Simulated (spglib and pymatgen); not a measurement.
```cif
data_Au2Ce2Pb2
_chemical_formula_sum 'Ce2 Pb2 Au2'
_space_group_name_H-M_alt 'P63/mmc'
_space_group_IT_number 194
_space_group_name_Hall '-P 6c 2c'
_cell_length_a 4.94603
_cell_length_b 4.94603
_cell_length_c 7.47591
_cell_angle_alpha 90.000
_cell_angle_beta 90.000
_cell_angle_gamma 120.000
loop_
_atom_site_label
_atom_site_type_symbol
_atom_site_symmetry_multiplicity
_atom_site_Wyckoff_symbol
_atom_site_fract_x
_atom_site_fract_y
_atom_site_fract_z
_atom_site_occupancy
Ce1 Ce 2 a 0.00000 0.00000 0.00000 1
Pb1 Pb 2 d 0.66667 0.33333 0.25000 1
Au1 Au 2 c 0.33333 0.66667 0.25000 1
```

**Question.** What layers does a cut along (100) meet, and what is the surface unit cell?

**Answer.** Surface mesh 4.946 Å × 7.476 Å, angle 90.0°, area 36.98 Å². The stacking repeats (up to a lateral shift) every 4.283 Å. Layers (atoms within 0.1 Å grouped), per mesh:

```tsv
layer	height (Å)	atoms	gap to next (Å)
1	0.00	Au Pb	1.43
2	1.43	Au Pb	1.43
3	2.86	Ce2	1.43
```

Structure: Materials Project mp-1018661, relaxed with DFT. Analysis: spglib and pymatgen, 0.01 Å.
